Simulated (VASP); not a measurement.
# TeS: structure and properties in VASP, part 2 of 2

Aim: relax TeS, then compute properties on the relaxed cell. The cell is invented: it takes the structure of a Materials Project entry for Te (space group 166 there), with some of its atoms replaced by other elements, volume scaled by an estimate. It may not be a known or stable phase.

VASP 6.6.1; optPBE-vdW; plane waves and PAW (Te, S); invented cell.

So far. Step 4 (Density, ELF and potential (optPBE-vdW)): In this run the pressure is 0.02 GPa, small enough to go on. Step 5 (Bands along the symmetry lines (optPBE-vdW)): There is no gap at this level. The relaxed cell has a = 3.920, c = 3.412 Å (conventional setting).

## Step 6: Total and projected DOS (optPBE-vdW)

Here the states are counted by energy and projected on the atoms. The mesh is finer than in the run before.

File INCAR:

```
SYSTEM = TeS
PREC = Accurate
ENCUT = 400
EDIFF = 1E-06
NELM = 100
ISMEAR = -5
SIGMA = 0.05
LREAL = .FALSE.
ALGO = Normal
GGA = OR
AGGAC = 0
LUSE_VDW = .TRUE.
LASPH = .TRUE.
NBANDS = 18
LORBIT = 11
LWAVE = .FALSE.
LCHARG = .FALSE.
NEDOS = 2001
```

File POSCAR:

```
TeS
1.0
    3.9201868337      0.0000000000      0.0000000000
    0.0000000000      3.9201868337      0.0000000000
    0.0000000000      0.0000000000      3.4123819499
Te S
1 1
Direct
    0.0000000000      0.0000000000      0.5000000000
    0.5000000000      0.5000000000      0.5000000000
```

File KPOINTS:

```
Automatic mesh
0
Gamma
10 10 12
0 0 0
```

Potentials, in the order of the species: Te and S (PBE family, release 64).

Command:

```console
mpirun -np 1 vasp_std
```

Run time: 2.7 min. Hardware: 1 MPI rank of Intel Xeon Platinum 8259CL at 2.50GHz (Skylake/Cascade Lake), shared host; peak memory 0.36 GiB.

With tetrahedra the forces and stress of a metal are not exact derivatives of the energy.

This step gave:

| Property | Result |
| --- | --- |
| SCF cycles | 16 |
| irreducible k-points | 147 |
| free energy (TOTEN) | -3.210 eV |
| Fermi energy | 5.688 eV |
| pressure | -0.2805 GPa |
| DOS at the Fermi level | 1.145 states/eV/cell |

The density of states has structure finer than the step of the table below, so its rows give means over 1 eV, whole bins alone (the curve runs from -12.0 to 7.91 eV). Peaks (eV: height): total -4.2: 1.71, -2.3: 1.83, -0.5: 1.47, 7.5: 1.73; S p -4.2: 0.419, -2.3: 0.598, 3.0: 0.341; Te p -4.2: 0.374, -0.3: 0.474, 1.2: 0.428; Te s -11.5: 0.610; S s -10.6: 0.148, -0.3: 0.0407.

States under -12.0 eV and over 7.9 eV are left out. Table of density of states by energy, zero at the Fermi level; means over each step; values in states/eV/cell:

```
energy (eV)    total      S p     Te p     Te s      S s     Te d
        -11     1.04   0.0236  0.00788    0.574    0.125   8.0e-4
        -10    0.497   0.0110  0.00607    0.230    0.120   4.2e-4
         -9    0.186  0.00263  0.00195   0.0841   0.0566   1.0e-4
         -8  0.00259   1.6e-5   9.6e-6  0.00126   8.4e-4        0
         -7  0.00159   3.5e-4   3.4e-4   2.8e-6   2.8e-6        0
         -6    0.489    0.115    0.104  0.00299  0.00313   9.9e-4
         -5     1.12    0.265    0.238   0.0118  0.00951  0.00438
         -4     1.51    0.374    0.326   0.0190   0.0137  0.00867
         -3     1.49    0.421    0.264   0.0330   0.0180   0.0136
         -2     1.49    0.492    0.218   0.0465   0.0155   0.0143
         -1     1.27    0.366    0.290   0.0136   0.0201  0.00844
          0     1.20    0.236    0.401   0.0172   0.0326   0.0117
          1     1.07    0.209    0.398   0.0195   0.0207   0.0112
          2    0.953    0.248    0.322   0.0150   0.0137   0.0100
          3     1.04    0.320    0.306  0.00920  0.00785   0.0139
          4    0.641    0.145    0.115  0.00215  0.00144   0.0336
          5    0.715   0.0385   0.0602  0.00158  0.00110   0.0744
          6    0.968   0.0251   0.0470  0.00619  0.00303    0.112
          7     1.37   0.0446   0.0602  0.00941  0.00593    0.157
```

The finer mesh and the other smearing move the Fermi level by -0.09 eV from the 7×7×8 run, one measure of the sampling error in the zero of the bands above. Of the states within 0.3 eV of the Fermi level, the largest shares in the PAW spheres are Te p 35 % and S p 18 %. The rest lies in smaller channels or between the spheres.

## Step 7: Core-level energies (optPBE-vdW)

ICORELEVEL = 1 prints the core eigenvalues in the potential of the ground state.

File INCAR:

```
SYSTEM = TeS
PREC = Accurate
ENCUT = 400
EDIFF = 1E-06
NELM = 100
ISMEAR = -1
SIGMA = 0.05
LREAL = .FALSE.
ALGO = Normal
GGA = OR
AGGAC = 0
LUSE_VDW = .TRUE.
LASPH = .TRUE.
NBANDS = 12
LORBIT = 11
LWAVE = .FALSE.
LCHARG = .FALSE.
ICORELEVEL = 1
```

POSCAR is that of step 6.

File KPOINTS:

```
Automatic mesh
0
Gamma
7 7 8
0 0 0
```

Command:

```console
mpirun -np 1 vasp_std
```

Elapsed: 57 s, on 1 MPI rank; peak memory 0.31 GiB.

These are scalar-relativistic Kohn-Sham levels of the ground state, with no core hole, so they are not binding energies.

Numbers from this step:

| Property | Result |
| --- | --- |
| SCF cycles | 13 |
| bands | 12 |
| irreducible k-points | 50 |
| free energy (TOTEN) | -3.221 eV |
| Fermi energy | 5.776 eV |
| pressure | 0.01671 GPa |

Kohn-Sham core levels. Core levels, by row:

```
atom  shell  level below the Fermi level (eV)
 Te1     1s                             31617
 Te1     2s                              4844
 Te1     2p                              4348
 Te1     3s                             960.6
 Te1     3p                             799.3
 Te1     3d                             555.5
 Te1     4s                               160
 Te1     4p                             110.1
 Te1     4d                             37.35
  S2     1s                              2400
  S2     2s                             205.6
  S2     2p                             150.3
```

## Step 8: Field gradients at the nuclei (optPBE-vdW)

Field gradients probe how far the charge around each nucleus departs from cubic symmetry; LASPH keeps the non-spherical terms inside the spheres.

Changes to INCAR since step 7:

```diff
@@ -3,3 +3,3 @@
 ENCUT = 400
-EDIFF = 1E-06
+EDIFF = 1E-07
 NELM = 100
@@ -17,2 +17,2 @@
 LCHARG = .FALSE.
-ICORELEVEL = 1
+LEFG = .TRUE.
```

POSCAR is that of step 7.

KPOINTS is that of step 7.

Command:

```console
mpirun -np 1 vasp_std
```

It took 65 s on 1 MPI rank; peak memory 0.31 GiB.

This step gave:

| Quantity | Value |
| --- | --- |
| SCF cycles | 15 |
| pressure | 0.01511 GPa |

Electric field gradients, by row:

```
atom  Vxx (V/Å²)  Vyy (V/Å²)  Vzz (V/Å²)  asymmetry
 Te1       106.3       106.3      -212.6          0
  S2       103.9       103.9      -207.7          0
```

The largest gradient, -212.57 V/Å², sits on Te1; the stable nuclei of Te have no quadrupole moment in their ground state, so NMR and NQR don't see it.

## Step 9: Results

* relaxed volume: 26.22 Å³/atom
* relaxed conventional cell a, b, c: 3.920, 3.920, 3.412 Å
* space group after relaxing, within 0.02 Å: P4/mmm (No. 123)
* band gap: none, a metal
* DOS at the Fermi level: 1.15 states/eV/cell
* shallowest level of the frozen cores: Te1 4d, 37.3 eV deep
* largest field gradient Vzz: -212.57 V/Å² on Te1

**Reading.** With optPBE-vdW, TeS relaxes to 26.22 Å³/atom in space group P4/mmm (held by the symmetry of the run) and comes out as a metal. Bands along the symmetry lines (optPBE-vdW): Of the bands kept, 3 cross the Fermi level on this path. Spin-orbit coupling is left out, and with elements this heavy it would split and shift bands near the Fermi level. The k-sampling is coarse for a metal, so the Fermi level, pressures and the shape of the cell carry errors. No search among competing phases was made. All values are for a static lattice at zero temperature.

[Lines on the potential files, build, host, timing and source positions are cut from VASP's logs without a mark.]

[Logs are printed without paths, hosts, clocks, repeated set-up lines and the standing remarks that a program may print on its own settings, such as how far it seeks lower states.]

[Hosts, paths, dates, database ids (printed as entryN), source tags and the programs' standing remarks are cut or masked in the printed files.]

[A measured line is paired with the nearest computed mode of its activity, which favours agreement.]

[In band tables of VASP the shares of atoms and orbitals are scaled to a sum of 1 inside the atoms' spheres.]
